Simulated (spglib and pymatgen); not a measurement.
```
CELL_PARAMETERS angstrom
      0.00000     5.63750     5.63750
      5.63750     0.00000     5.63750
      5.63750     5.63750     0.00000
ATOMIC_POSITIONS crystal
  Cs 0.75000 0.75000 0.75000
  Cs 0.25000 0.25000 0.25000
  Na 0.50000 0.50000 0.50000
  Sc 0.00000 0.00000 0.00000
  Br 0.76317 0.23683 0.23683
  Br 0.23683 0.76317 0.76317
  Br 0.23683 0.76317 0.23683
  Br 0.76317 0.23683 0.76317
  Br 0.23683 0.23683 0.76317
  Br 0.76317 0.76317 0.23683
```

**Question.** Give the reciprocal lattice vectors (with 2π) and the volume of the Brillouin zone.

**Answer.** rows in 1/Å:
```
-0.5573   0.5573   0.5573
 0.5573  -0.5573   0.5573
 0.5573   0.5573  -0.5573
```

Zone volume 0.6922 Å⁻³.

**Question.** Reduce the Γ-centred 4×4×4 Monkhorst–Pack mesh by symmetry and time reversal: how many points are left?

**Answer.** 8 of 64.

Structure: Materials Project mp-1112534, relaxed with DFT. (spglib and pymatgen; tolerance 0.01 Å.)
